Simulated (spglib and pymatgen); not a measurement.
# LiNdSn structure problem

Space group P6₃mc (No. 186); a = 9.553 Å, b = 9.553 Å, c = 7.680 Å, α = 90.00°, β = 90.00°, γ = 120.00°

```csv
atom,site,symmetry,x,y,z
Li,6c,.m.,0.1665,0.3331,0.2883
Li,2b,3m.,0.6667,0.3333,0.1608
Nd,6c,.m.,0.5130,0.0260,0.4955
Nd,2a,3m.,0.0000,0.0000,0.0029
Sn,6c,.m.,0.3346,0.1673,0.2287
Sn,2b,3m.,0.3333,0.6667,0.2695
```

List the strongest reflections for Mo Kα radiation (λ = 0.71073 Å).

Simulated powder pattern, Mo Kα, λ = 0.71073 Å (kinematic, ideal powder, no thermal factors, no anomalous dispersion; the 30 strongest lines at most, above 1 %, up to 2θ = 45°):

```tsv
2θ (°)	d (Å)	I/Imax (%)	hkl
9.86	4.137	19	(2 0 -2 0)
11.20	3.642	46	(2 0 -2 1)
14.10	2.896	4.9	(2 1 -3 1)
14.51	2.814	100	(2 0 -2 2)
15.74	2.596	2.4	(3 0 -3 1)
17.11	2.388	55	(2 2 -4 0)
18.79	2.177	11	(2 0 -2 3)
19.79	2.068	2.7	(4 0 -4 0)
20.50	1.997	9.6	(4 0 -4 1)
21.33	1.920	9.3	(0004)
22.51	1.821	28	(4 0 -4 2)
23.55	1.742	5.2	(2 0 -2 4)
25.52	1.609	4.8	(4 0 -4 3)
26.82	1.532	8.7	(4 2 -6 1)
26.96	1.525	3.9	(3 2 -5 3)
27.47	1.496	25	(2 2 -4 4)
28.41	1.448	26	(4 2 -6 2)
28.57	1.440	2.9	(2 0 -2 5)
29.87	1.379	12	(6 0 -6 0)+(2 1 -3 5)
30.89	1.334	5.2	(4 2 -6 3)
33.79	1.223	7.5	(2 0 -2 6)
34.62	1.194	5.7	(4 4 -8 0)+(3 2 -5 5)
36.50	1.135	3.2	(6 2 -8 1)
37.00	1.120	8.3	(6 0 -6 4)
37.72	1.099	8.8	(6 2 -8 2)
37.85	1.096	2.5	(4 2 -6 5)+(7 1 -8 0)
38.11	1.088	4.6	(4 0 -4 6)
41.03	1.014	5.5	(4 4 -8 4)
41.69	0.999	2.9	(8 0 -8 2)
42.05	0.990	6.0	(4 2 -6 6)
```

Coordinates from mp-1191015 of the Materials Project (computed, not measured). By spglib and pymatgen, symprec 0.01 Å.
